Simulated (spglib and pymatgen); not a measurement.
**Ag$_{5}$(PbO$_{3}$)$_{2}$ structure problem**

```cif
data_Ag5O6Pb2
_chemical_formula_sum 'Ag5 Pb2 O6'
_space_group_name_H-M_alt 'P-31m'
_space_group_IT_number 162
_space_group_name_Hall '-P 3 2'
_cell_length_a 5.95550
_cell_length_b 5.95550
_cell_length_c 6.46755
_cell_angle_alpha 90.000
_cell_angle_beta 90.000
_cell_angle_gamma 120.000
loop_
_atom_site_label
_atom_site_type_symbol
_atom_site_symmetry_multiplicity
_atom_site_Wyckoff_symbol
_atom_site_fract_x
_atom_site_fract_y
_atom_site_fract_z
_atom_site_occupancy
Ag1 Ag 2 e 0.00000 0.00000 0.22420 1
Ag2 Ag 3 f 0.00000 0.50000 0.00000 1
Pb1 Pb 2 d 0.33333 0.66667 0.50000 1
O1 O 6 k 0.37776 0.37776 0.69226 1
```

### Question
List the strongest reflections for neutron radiation (λ = 1.5401 Å).

### Answer
Simulated powder pattern, neutron, λ = 1.5401 Å (kinematic, ideal powder, no thermal factors, coherent scattering alone; the 30 strongest lines at most, above 1 %, up to 2θ = 90°):

| 2θ (°) | d (Å) | I/Imax (%) | hkl |
|---|---|---|---|
| 13.68 | 6.468 | 13 | (0001) |
| 17.17 | 5.158 | 13 | (1 0 -1 0) |
| 22.02 | 4.032 | 12 | (1 0 -1 1) |
| 32.65 | 2.740 | 55 | (1 0 -1 2) |
| 33.08 | 2.705 | 100 | (1 1 -2 1)+(2 -1 -1 1) |
| 34.75 | 2.579 | 50 | (2 0 -2 0) |
| 37.50 | 2.395 | 50 | (2 0 -2 1) |
| 41.16 | 2.191 | 37 | (1 1 -2 2)+(2 -1 -1 2) |
| 48.73 | 1.866 | 17 | (2 1 -3 1)+(3 -1 -2 1) |
| 52.33 | 1.746 | 100 | (2 -1 -1 3)+(1 1 -2 3) |
| 53.22 | 1.719 | 61 | (3 0 -3 0) |
| 54.93 | 1.670 | 65 | (2 1 -3 2)+(3 -1 -2 2) |
| 55.22 | 1.662 | 45 | (3 0 -3 1) |
| 55.49 | 1.654 | 45 | (2 0 -2 3) |
| 56.88 | 1.617 | 17 | (0004) |
| 60.97 | 1.518 | 13 | (3 0 -3 2) |
| 62.29 | 1.489 | 25 | (2 2 -4 0) |
| 64.11 | 1.451 | 16 | (2 2 -4 1)+(4 -2 -2 1) |
| 65.63 | 1.421 | 38 | (2 -1 -1 4)+(1 1 -2 4) |
| 66.92 | 1.397 | 23 | (4 -1 -3 1)+(3 1 -4 1) |
| 68.41 | 1.370 | 11 | (2 0 -2 4) |
| 69.42 | 1.352 | 40 | (4 -2 -2 2)+(2 2 -4 2) |
| 72.12 | 1.308 | 25 | (4 -1 -3 2)+(3 1 -4 2) |
| 75.03 | 1.265 | 30 | (4 0 -4 1) |
| 80.49 | 1.192 | 12 | (4 -1 -3 3)+(3 1 -4 3) |
| 81.66 | 1.178 | 16 | (3 0 -3 4) |
| 83.52 | 1.156 | 14 | (2 0 -2 5) |
| 87.74 | 1.111 | 72 | (5 -2 -3 2)+(3 2 -5 2) |
| 87.97 | 1.109 | 25 | (4 1 -5 1)+(5 -1 -4 1) |
| 89.35 | 1.095 | 57 | (2 2 -4 4)+(4 -2 -2 4) |

Coordinates from mp-22286 of the Materials Project (computed, not measured). Analysis: spglib and pymatgen, 0.01 Å.
